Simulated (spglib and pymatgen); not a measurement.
This cell was written in a non-standard basis with a shifted origin.

```xyz
10
Lattice="-0.0225 -4.0640 -4.6702 -2.5764 -2.5293 -10.0969 6.1678 3.4840 5.1454" Properties=species:S:1:pos:R:3 pbc="T T T"
Ag     4.1545     1.2945    -0.8527
F     -0.3681    -3.4373    -7.1252
F      2.4973     0.3584    -2.2352
F      2.4869    -1.5217    -4.3957
F      0.8254    -1.9634    -2.1051
F      1.2933    -2.9957    -9.4159
F     -0.3561    -1.2534    -4.6156
K     -1.7595    -2.5831    -9.7602
K      1.3244    -0.8411    -7.1875
Rh     1.0706    -0.4475    -3.4254
```

### Question
What is the symmetry of this crystal? Give space group, standard cell and sites.

### Answer
Cubic, point group m-3m, Pearson symbol cF40; the primitive cell holds 10 atoms. Sites, in one of the equivalent choices of origin:

Space group Fm-3m (No. 225); a = b = c = 8.755 Å, α = β = γ = 90.00°

```csv
atom,site,symmetry,x,y,z
K,8c,-43m,0.2500,0.2500,0.2500
Ag,4b,m-3m,0.5000,0.5000,0.5000
Rh,4a,m-3m,0.0000,0.0000,0.0000
F,24e,4m.m,0.0000,0.0000,0.2313
```

Structure: Materials Project mp-1111950, relaxed with DFT. By spglib and pymatgen, symprec 0.01 Å.
